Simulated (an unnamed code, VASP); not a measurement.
**Ge (Germanium): VASP beside the unnamed code**

One calculation is typed for both programs; each brings its own data sets and cutoff. How far apart do they land?

Main program and level: unnamed code; plane waves, with VASP 6.6.1 beside it; zone-centre phonons at PBEsol and zone-centre phonons at r2SCAN with rVV10.

**1. Starting point**

Symmetry: Fd-3m, No. 227, cubic system. The conventional cell has a = 5.664 Å, b = 5.664 Å, c = 5.664 Å, α = 90.00°, β = 90.00°, γ = 90.00°. Nearest to Ge lie 4 Ge at 2.45 Å.

**2. The unnamed code: zone-centre phonons, PBEsol**

The unnamed code runs on its default PAW (the set named soft_2) files.

Second derivatives magnify differences that forces hide, and they need a tight electronic threshold.

input.yaml

```yaml
crystal:
  lattice:
    - [0.0, 2.8322353813, 2.8322353813]
    - [2.8322353813, 0.0, 2.8322353813]
    - [2.8322353813, 2.8322353813, 0.0]
  atoms:
    - { symbol: Ge, position: [0.75, 0.75, 0.75] }
    - { symbol: Ge, position: [0.5, 0.5, 0.5] }
hamiltonian:
  xc: pbesol
  pseudopotentials: { kind: paw }
kpoints:
  mp_grid: { grid: [12, 12, 12] }
scf:
  occupations: { method: methfessel_paxton, width: 0.15 }
phonons:
  method: dfpt
  qpoints: [[0, 0, 0]]
```

Command:

```console
dft run input.yaml --threads 4 --pin off --max-ram 9216MiB --backend cpu --events-out ev --progress --plain --runs-dir out
```

Numbers of over 12 decimals in the logs are rounded to 6 here.

Log:

```text
zone centre: on kpoints.mp_grid the ground state, and the responses unless they are solved on pairs of k-points, stand on 163 of the mesh's 1728 k-points, reduced under 8 symmetry operations, with k and −k counted as one. Each operation leaves every solved displacement unchanged or reverses it
Engine: dft, x86_64-unknown-linux-gnu
Pseudopotentials: kind: paw
Pseudopotential: Ge, paw, valence charge 14, recommended cutoff 420 eV (normal), Ge.paw
Functional definition: PBEsol
  exchange = pbesol_x
  correlation = pbesol_c
Crystal: 2 atoms, lattice volume = 45.438 Å³
Basis set: ecut = 420 eV, 893 PW (Γ), exchange–correlation on 64×64×64 points (8 copies of the dense FFT grid, shifted against one another)
Bands: 18, of which v1, the nominal top of the filled ones, is band 14 counted from 1 (13 counted from 0)
Symmetry: 48 space group operations
k-points: 163 of 1728 (irreducible under 8 space group operations, time reversal used)
Non-local potential: Ge, projectors of the file, l = 0: 2, l = 1: 2, l = 2: 3, l = 3: 1
PAW form: soft (Blöchl's): semilocal exchange-correlation on the pseudo side does not see the compensation charge
PAW frozen core: Ge, regenerated for the run's functional, and the local potential with it (the file was generated under x = pbe(κ = 0.804, μ = 0.219515), c = pbe(β = 0.066725))
PAW one-centre angular grid: Ge, 590 points (default); XC on 64 Gauss nodes
Initial density: superposition of atomic densities (neutral atoms: chi_scale 0, normalization atom), corrected by the library's trained network
Initial wavefunctions: pseudopotential atomic-orbital guess
Functional: x = pbesol(κ = 0.804, μ = 0.123457), c = pbesol(β = 0.046)
SCF iter   1: F=—  HF=-8506.993930 eV  |F-HF|=—  |Δ(HF+E_count)|=         —  Δρ=2.52e-3  dr2=3.50e-3  ethr=1.77e-3  ⟨swp⟩=5.2  Hψ=13483  notcnv=0
preconditioner: auto → Kerker (q_TF=auto, 2.517 Å⁻¹)  [metal: Δε(μ)=0.041 eV  Ē_g=23.342 eV  σ=0.150 eV  W_gap=0.22  n_scr=14 (ndim 8)  ℏωp=29.1 eV  f_vac=0.080  D(μ)=0.05/eV (n_scr^D=0)]
SCF iter   2: F=—  HF=-8506.992600 eV  |F-HF|=—  |Δ(HF+E_count)|=   1.33e-3  S|Δr|=    0.00e0  Δρ=1.80e-3  dr2=1.93e-3  ethr=1.25e-5  ⟨swp⟩=1.3  Hψ=4294  notcnv=0
SCF iter   3: F=—  HF=-8506.992713 eV  |F-HF|=—  |Δ(HF+E_count)|=   1.13e-4  S|Δr|=    0.00e0  Δρ=9.58e-4  dr2=2.26e-4  ethr=6.89e-6  ⟨swp⟩=2.0  Hψ=5217  notcnv=0
SCF iter   4: F=—  HF=-8506.992575 eV  |F-HF|=—  |Δ(HF+E_count)|=   1.38e-4  S|Δr|=    0.00e0  Δρ=3.18e-4  dr2=1.03e-4  ethr=8.08e-7  ⟨swp⟩=2.0  Hψ=5217  notcnv=0
SCF iter   5: F=—  HF=-8506.992573 eV  |F-HF|=—  |Δ(HF+E_count)|=   1.78e-6  S|Δr|=    0.00e0  Δρ=1.66e-4  dr2=2.79e-5  ethr=3.68e-7  ⟨swp⟩=2.0  Hψ=5177  notcnv=0
SCF iter   6: F=—  HF=-8506.992584 eV  |F-HF|=—  |Δ(HF+E_count)|=   1.08e-5  S|Δr|=    0.00e0  Δρ=4.35e-5  dr2=1.69e-6  ethr=9.96e-8  ⟨swp⟩=3.0  Hψ=5232  notcnv=0
SCF iter   7: F=—  HF=-8506.992585 eV  |F-HF|=—  |Δ(HF+E_count)|=   9.25e-7  S|Δr|=    0.00e0  Δρ=7.28e-6  dr2=3.41e-8  ethr=6.04e-9  ⟨swp⟩=2.0  Hψ=3587  notcnv=0
SCF iter   8: F=—  HF=-8506.992585 eV  |F-HF|=—  |Δ(HF+E_count)|=   3.14e-8  S|Δr|=    0.00e0  Δρ=2.19e-6  dr2=1.02e-9  ethr=1.22e-10  ⟨swp⟩=3.0  Hψ=5220  notcnv=0
SCF iter   9: F=—  HF=-8506.992585 eV  |F-HF|=—  |Δ(HF+E_count)|=  6.98e-10  S|Δr|=    0.00e0  Δρ=4.28e-7  dr2=3.46e-11  ethr=3.63e-12  ⟨swp⟩=2.0  Hψ=5217  notcnv=0
SCF iter  10: F=-8506.992585 eV  HF=-8506.992585 eV  |F-HF|=3.64e-12  |Δ(HF+E_count)|=  3.27e-11  S|Δr|=    0.00e0  Δρ=1.42e-8  dr2=5.85e-14  ethr=1.00e-12  ⟨swp⟩=5.0  Hψ=12528  notcnv=0
SCF 1 converged in 10 iterations: F = -8506.992585 eV  dr2 = 5.85e-14
  greatest PAW one-centre occupation: 0.998 electrons in one spin orbital (limit 2), on the Ge atom at site 1 (counted from 0), in its partial waves of l = 2
DFPT response loops at Γ: preconditioner auto → Kerker (q_TF=auto, 2.517 Å⁻¹) (partly filled bands, converged f_vac=0.056); β = 1.00, the filter's whole step (`scf.mixing.beta` (0.50) is not read by the response loops under this deck's `scf.mixing.preconditioner`; to damp them name `kerker` or `kerker_dos`, under which they read `scf.mixing.beta`, and type it under 1.00, their step now; both keys bind the ground state too); Broyden in place of MSR1
SCF converged after 10 iterations
Stability not checked: this state was not tested for a lower state beside it, because cold or Methfessel-Paxton smearing, or corrected tetrahedra, fill the levels in a way that the test cannot read (fill_not_monotonic; see scf.lower_state_search)
Free energy (F): -8506.992585 eV
Harris-Foulkes:  -8506.992585 eV  (|F-HF|=3.64e-12)
Internal energy: -8506.992880 eV  (E = F + TS)
E sigma→0 (E₀):  -8506.992659 eV
Entropy (-TS):   0.000295 eV (0.148 meV/atom)
Fermi energy:    8.393228 eV
Step filling:    the computed levels leave a gap of 0.0000 eV = 0.0 smearing widths at the electron count; against every level under it full and every level over it empty, smearing changes F+E_penalty+E_count by +0.091 meV and its σ→0 estimate by +0.018 meV
--- Per-component energies (eV) ---
  E_band       = -303.599156
  E_kinetic    = 223.157553
  E_local      = -4949.298865  (includes V_loc(G=0)·N_el)
  E_nonlocal   = 840.347291
  E_hartree    = 2169.190231
  E_xc         = -149.974391
  E_vxc        = -129.514100  (∫ρ·V_xc dr)
  E_paw        = -3958.271622  (= ΣΔE_a)
  E_vpaw       = -626.672257  (= ΣTr[D̂ρ^β])
  E_aug_tail   = 0.000742  (compensation charges beyond the density's cutoff)
  E_ewald      = -2683.979692
  E_core_change = 1.835872  (= ΣΔE_core)
  E_smearing   = 0.000295  (= −TS)
  E_closure    = 0.000000  (closes the sum)
  Σ components = -8506.992585   (vs F -8506.992585, Δ=0.00e0)
--- Band table (eV; the first three rows and the last of 163) ---
  k-point 0: bands = [... 10 lower, -4.3737, 8.3449, 8.3944, 8.3944, 8.3944, 10.9192, 10.9192, 10.9192]
  k-point 1: bands = [... 10 lower, -4.2890, 6.8311, 8.2272, 8.2272, 9.3081, 11.1422, 11.1422, 11.2994]
  k-point 2: bands = [... 10 lower, -4.0377, 5.2058, 7.8722, 7.8722, 9.2894, 11.6095, 11.6095, 12.4867]
  k-point 162: bands = [... 10 lower, -0.3944, -0.3944, 4.4745, 4.4745, 12.6614, 12.6614, 13.0249, 13.0249]
--- Phonons (Γ-DFPT): 1 representative perturbation + reference, on 163 of 1728 k-points (Σ response iterations 3) ---
  k mesh reduced under 8 symmetry operations, with k and −k counted as one. Each operation leaves every solved displacement unchanged or reverses it
  ASR residual: 1.116e-5 → 0.000e0 eV/Å²; symmetrization residual: 1.961e-12 eV/Å²
  ASR residual per site (eV/Å²): 1.12e-5 1.12e-5
  Γ frequencies (cm⁻¹): 0.00 0.00 0.00 285.95 285.95 285.95
  non-analytic LO–TO correction: not included (Born effective charges unavailable; polar crystals: no LO–TO splitting at Γ)
--- Phonons (arbitrary-q DFPT): 1 explicit q-point ---
  q = [0, 0, 0] (of the zone-centre solve; hermiticity 4.25e-14, symmetrization 1.79e-13): 0.00 0.00 0.00 285.95 285.95 285.95
  sum rule: each row above includes the acoustic sum rule's correction from the zone centre's row sums; it moved no ω² by more than (0.20 cm⁻¹)²
```

It took 5.7 s on 4 threads of Intel Xeon 6975P-C (Granite Rapids), shared host; peak memory 0.76 GiB.

**3. VASP: zone-centre phonons, PBEsol**

The same cell, functional, mesh and smearing now go to VASP, with its own data sets and cutoff.

Lines of VASP's logs that name or quote its potential files are left out.

INCAR

```
SYSTEM = Ge
PREC = Accurate
ENCUT = 450
EDIFF = 1E-08
NELM = 100
ISMEAR = 1
SIGMA = 0.15
LREAL = .FALSE.
ALGO = Normal
GGA = PS
NBANDS = 20
LORBIT = 11
LWAVE = .FALSE.
LCHARG = .FALSE.
KPAR = 2
IBRION = 8
ISIF = 2
```

POSCAR

```
Ge
1.0
    0.0000000000      2.8322353813      2.8322353813
    2.8322353813      0.0000000000      2.8322353813
    2.8322353813      2.8322353813      0.0000000000
Ge
2
Direct
    0.7500000000      0.7500000000      0.7500000000
    0.5000000000      0.5000000000      0.5000000000
```

KPOINTS

```
Automatic mesh
0
Gamma
12 12 12
0 0 0
```

Potentials, in the order of the species: Ge_d (PBE family, release 64).

Command:

```console
mpirun -np 2 vasp_std
```

Log:

```text
[banner, memory and clock lines left out]
running    2 mpi-ranks, on    1 nodes
 distrk:  each k-point on    1 cores,    2 groups
 distr:  one band on    1 cores,    1 groups

 POSCAR found type information on POSCAR Ge
 POSCAR found :  1 types and       2 ions
|                                                                             |
|               ----> ADVICE to this user running VASP <----                  |
|                                                                             |
|     You enforced a specific xc type in the INCAR file but a different       |
|     [... a line on the potential file left out ...]
|     I HOPE YOU KNOW WHAT YOU ARE DOING!                                     |
|                                                                             |

 LDA part: xc-table for (Slater+PW92), standard interpolation
 POSCAR, INCAR and KPOINTS ok, starting setup
 FFT: planning ... GRIDC
 FFT: planning ... GRID_SOFT
 FFT: planning ... GRID
 WAVECAR not read
 entering main loop
       N       E                     dE             d eps       ncg     rms          rms(c)
DAV:   1     0.175673736027E+03    0.17567E+03   -0.13924E+04  3116   0.356E+03
DAV:   2     0.143733440825E+02   -0.16130E+03   -0.15705E+03  2896   0.553E+02
DAV:   3    -0.926343671364E+01   -0.23637E+02   -0.23486E+02  3272   0.140E+02
DAV:   4    -0.100101636662E+02   -0.74673E+00   -0.74631E+00  3208   0.294E+01
DAV:   5    -0.100225869943E+02   -0.12423E-01   -0.12423E-01  3248   0.411E+00    0.324E+00
DAV:   6    -0.992444934431E+01    0.98138E-01   -0.34943E-02  3792   0.237E+00    0.185E+00
DAV:   7    -0.987489021806E+01    0.49559E-01   -0.60909E-02  3112   0.257E+00    0.161E-01
DAV:   8    -0.987587137012E+01   -0.98115E-03   -0.68661E-03  3228   0.122E+00    0.495E-02
DAV:   9    -0.987598250919E+01   -0.11114E-03   -0.27263E-04  3360   0.255E-01    0.988E-03
DAV:  10    -0.987599438983E+01   -0.11881E-04   -0.20521E-05  3232   0.439E-02    0.533E-03
DAV:  11    -0.987599569617E+01   -0.13063E-05   -0.50405E-06  3892   0.348E-02    0.147E-03
DAV:  12    -0.987599531871E+01    0.37746E-06   -0.93013E-07  3812   0.184E-02    0.312E-04
DAV:  13    -0.987599528623E+01    0.32482E-07   -0.24059E-08  3052   0.154E-03    0.116E-04
DAV:  14    -0.987599526256E+01    0.23667E-07   -0.30837E-09  1884   0.105E-03    0.210E-05
DAV:  15    -0.987599526387E+01   -0.13106E-08   -0.53881E-10  1652   0.248E-04
   1 F= -.98759953E+01 E0= -.98760978E+01  d E =0.307597E-03
 Linear response reoptimize wavefunctions to high precision
DAV:   1    -0.987599526682E+01   -0.29440E-08   -0.11748E-10  1772   0.133E-04
DAV:   2    -0.987599526676E+01    0.56389E-10   -0.30628E-11  1604   0.621E-05
 Linear response DOF=           1
 Linear response progress:
  Degree of freedom:   1/  1
       N       E                     dE             d eps       ncg     rms          rms(c)
RMM:   1    -0.186685614571E+00   -0.18669E+00    0.82705E+00 13619   0.444E+01
RMM:   2    -0.193881834594E+00   -0.71962E-02   -0.13156E-02 18172   0.108E+00    0.742E-02
RMM:   3    -0.193908684269E+00   -0.26850E-04   -0.89814E-04 19150   0.310E-01    0.431E-02
RMM:   4    -0.193826791207E+00    0.81893E-04   -0.54471E-05 20407   0.776E-02    0.461E-03
RMM:   5    -0.193832365481E+00   -0.55743E-05   -0.91841E-06 19651   0.171E-02    0.234E-03
RMM:   6    -0.193842057654E+00   -0.96922E-05    0.20720E-07 20050   0.482E-03    0.299E-04
RMM:   7    -0.193841206861E+00    0.85079E-06   -0.22538E-07 20475   0.151E-03    0.191E-04
RMM:   8    -0.193840325586E+00    0.88127E-06    0.66823E-08 20822   0.539E-04    0.418E-05
RMM:   9    -0.193840216384E+00    0.10920E-06    0.54223E-08 20896   0.216E-04    0.190E-05
RMM:  10    -0.193840357655E+00   -0.14127E-06    0.82498E-08 21069   0.899E-05    0.530E-06
RMM:  11    -0.193840387936E+00   -0.30280E-07   -0.23478E-09 21178   0.429E-05    0.281E-06
RMM:  12    -0.193840411346E+00   -0.23411E-07   -0.12878E-08 20801   0.230E-05    0.176E-06
RMM:  13    -0.193840427626E+00   -0.16280E-07    0.15943E-09 19695   0.147E-05    0.335E-07
RMM:  14    -0.193840430714E+00   -0.30873E-08    0.25202E-09 17179   0.102E-05    0.743E-08
 first order change of Fermi-energy   0.19016E-03
 force on displaced ion       1 direction 1 : -10.799  -0.000  -0.000
 Linear response finished
```

Hardware: 2 MPI ranks of Intel Xeon Platinum 8488C (Sapphire Rapids), shared host.

OUTCAR, selected parts (step 3):

```text
ion  position               nearest neighbor table
   1  0.750  0.750  0.750-   2 2.45   2 2.45   2 2.45   2 2.45
   2  0.500  0.500  0.500-   1 2.45   1 2.45   1 2.45   1 2.45

  LATTYP: Found a face centered cubic cell.
 ALAT       =     5.6644707626

 Subroutine GETGRP returns: Found 48 space group operations
 (whereof 24 operations were pure point group operations)

The static configuration has the point symmetry T_d .
 The point group associated with its full space group is O_h .

 Found     72 irreducible k-points:

   k-points           NKPTS =     72   k-points in BZ     NKDIM =     72   number of bands    NBANDS=     20

   dimension x,y,z NGX =    28 NGY =   28 NGZ =   28
   dimension x,y,z NGXF=    56 NGYF=   56 NGZF=   56

   ENCUT  =  450.0 eV  33.07 Ry    5.75 a.u.   6.93  6.93  6.93*2*pi/ulx,y,z

   NELECT =      28.0000    total number of electrons

 k-points in reciprocal lattice and weights: Automatic mesh
   0.00000000  0.00000000  0.00000000       0.001
   0.08333333  0.00000000  0.00000000       0.005
   0.16666667  0.00000000  0.00000000       0.005
   0.25000000  0.00000000  0.00000000       0.005
   0.33333333  0.00000000  0.00000000       0.005
   0.41666667  0.00000000  0.00000000       0.005
   0.50000000  0.00000000  0.00000000       0.002
   0.08333333  0.08333333  0.00000000       0.003
   0.16666667  0.08333333  0.00000000       0.014
[...]
-0.33333333  0.50000000  0.16666667       0.007
  -0.25000000  0.50000000  0.25000000       0.003

 average (electrostatic) potential at core
       1 -74.1929       2 -74.1929

  Total       -0.0020938     -0.0020938     -0.0020938      0.0000000     -0.0000000      0.0000000
  in kB       -0.0738298     -0.0738298     -0.0738298      0.0000000     -0.0000000      0.0000000
  external PRESSURE =      -0.0738298 kB  Pullay stress =       0.0000000 kB

  energy-cutoff  :      450.00
  volume of cell :       45.44
      direct lattice vectors                 reciprocal lattice vectors
     0.000000000  2.832235381  2.832235381    -0.176538999  0.176538999  0.176538999
     2.832235381  0.000000000  2.832235381     0.176538999 -0.176538999  0.176538999
     2.832235381  2.832235381  0.000000000     0.176538999  0.176538999 -0.176538999

 POSITION                                       TOTAL-FORCE (eV/Angst)
 -----------------------------------------------------------------------------------
      4.24835      4.24835      4.24835         0.000000      0.000000      0.000000
      2.83224      2.83224      2.83224        -0.000000     -0.000000     -0.000000
 -----------------------------------------------------------------------------------
    total drift:                                0.000000      0.000000      0.000000

 Eigenvectors and eigenvalues of the dynamical matrix
 ----------------------------------------------------

   1 f  =    8.526422 THz    53.573087 2PiTHz  284.410812 cm-1    35.262431 meV
             X         Y         Z           dx          dy          dz
      4.248353  4.248353  4.248353     0.707107    0.000000    0.000000
      2.832235  2.832235  2.832235    -0.707107    0.000000    0.000000

   2 f  =    8.526422 THz    53.573087 2PiTHz  284.410812 cm-1    35.262431 meV
             X         Y         Z           dx          dy          dz
      4.248353  4.248353  4.248353     0.000000   -0.707107   -0.000000
      2.832235  2.832235  2.832235     0.000000    0.707107    0.000000

   3 f  =    8.526422 THz    53.573087 2PiTHz  284.410812 cm-1    35.262431 meV
             X         Y         Z           dx          dy          dz
      4.248353  4.248353  4.248353     0.000000   -0.000000    0.707107
      2.832235  2.832235  2.832235     0.000000    0.000000   -0.707107

   4 f  =    0.000000 THz     0.000000 2PiTHz    0.000000 cm-1     0.000000 meV
             X         Y         Z           dx          dy          dz
      4.248353  4.248353  4.248353     0.707107    0.000000    0.000000
      2.832235  2.832235  2.832235     0.707107    0.000000    0.000000

   5 f/i=    0.000000 THz     0.000000 2PiTHz    0.000001 cm-1     0.000000 meV
             X         Y         Z           dx          dy          dz
      4.248353  4.248353  4.248353     0.000000   -0.500000    0.500000
      2.832235  2.832235  2.832235     0.000000   -0.500000    0.500000

   6 f/i=    0.000000 THz     0.000001 2PiTHz    0.000004 cm-1     0.000000 meV
             X         Y         Z           dx          dy          dz
      4.248353  4.248353  4.248353     0.000000    0.500000    0.500000
      2.832235  2.832235  2.832235     0.000000    0.500000    0.500000

 ELASTIC MODULI CONTR FROM IONIC RELAXATION (kBar)
 Direction    XX          YY          ZZ          XY          YZ          ZX
 --------------------------------------------------------------------------------
 XX          -0.0000     -0.0000     -0.0000     -0.0000     -0.0000     -0.0000
 YY          -0.0000     -0.0000     -0.0000     -0.0000     -0.0000     -0.0000
 ZZ          -0.0000     -0.0000     -0.0000     -0.0000     -0.0000     -0.0000
 XY          -0.0000     -0.0000     -0.0000   -210.2455      0.0000      0.0000
 YZ          -0.0000     -0.0000     -0.0000      0.0000   -210.2455      0.0000
 ZX          -0.0000     -0.0000     -0.0000      0.0000      0.0000   -210.2455
 --------------------------------------------------------------------------------
```

**4. Differences**

Known differences besides the PAW data sets themselves: the cutoff is 420 eV in the unnamed code and 450 eV in VASP; the unnamed code makes its cores anew for this functional, VASP keeps those of its PBE data sets; VASP leaves aspherical gradient terms in its spheres out (LASPH is not set), the unnamed code keeps them. Total energies have different zeros and are not compared.

Both answers:

| quantity | unnamed code | VASP | difference |
| --- | --- | --- | --- |
| mode 4 to 6 (cm⁻¹) | 285.9 | 284.4 | +0.54 % |

(Part 1 of 2 ends here.)

[Lines on the potential files, build, host, timing and source positions are cut from VASP's logs without a mark.]

[Logs are printed without paths, hosts, clocks, repeated set-up lines and the standing remarks that a program may print on its own settings, such as how far it seeks lower states.]

[Hosts, paths, dates, database ids (printed as entryN), source tags and the programs' standing remarks are cut or masked in the printed files.]
